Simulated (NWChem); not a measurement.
CH6AlClSi; SMILES [SiH3][Al]([CH3])[Cl]

All runs: NWChem. Pople sets run with spherical d functions. STO-3G and 3-21G are far too small for this property and stand as cheap habits. Structure relaxed at the PBE-D3(BJ)/def2-SVP level. Field at 589 nm.

Order these runs by computing time, cheapest first, and give rough ratios: B3LYP/def2-SVP; B3LYP/aug-cc-pVDZ; B3LYP/STO-3G.

B3LYP/STO-3G (1), B3LYP/def2-SVP (6), B3LYP/aug-cc-pVDZ (80). Ratios are rough, from one shared machine; the cheapest took very roughly 16 core-seconds. What differs between the cheapest and the dearest: isotropic polarisability (bohr³) 37.3 → 93.8; anisotropy (bohr³) 22.2 → 33.4.
